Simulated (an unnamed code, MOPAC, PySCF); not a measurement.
Ligands exchanged one at a time, Si OCH3-C2H5. All species are isolated molecules in the gas phase. One relaxed conformer stands for each flexible species; it need not be the lowest. Strings in code marks are SMILES.

Quantity: redistribution energy (mixed species minus the weighted end members), in kJ/mol. Semi-empirical values (MOPAC) are differences of heats of formation.

Level 1: frozen-core MP2/cc-pVDZ // B3LYP-D3(BJ)/def2-SVP (unnamed code)
Level 2: PBE/6-31G* // B3LYP-D3(BJ)/def2-SVP (PySCF)
Level 3: HF/6-31G* // B3LYP-D3(BJ)/def2-SVP (PySCF)
Level 4: AM1 // B3LYP-D3(BJ)/def2-SVP (MOPAC)

```tsv
species	level 1	level 2	level 3	level 4
3 of 4 OCH3 replaced by C2H5: `[Si](CC)(CC)(OC)CC`	2.50	2.07	?	8.71
1 of 4 OCH3 replaced by C2H5: `CC[Si](OC)(OC)OC`	?	-2.29	0.45	7.27
2 of 4 OCH3 replaced by C2H5: `CC[Si](CC)(OC)OC`	4.61	3.16	5.84	?
```

Task: What belongs in the gaps?

Result: 
- 3 of 4 OCH3 replaced by C2H5: `[Si](CC)(CC)(OC)CC`, level 3: 3.48
- 1 of 4 OCH3 replaced by C2H5: `CC[Si](OC)(OC)OC`, level 1: -1.05
- 2 of 4 OCH3 replaced by C2H5: `CC[Si](CC)(OC)OC`, level 4: 15.13
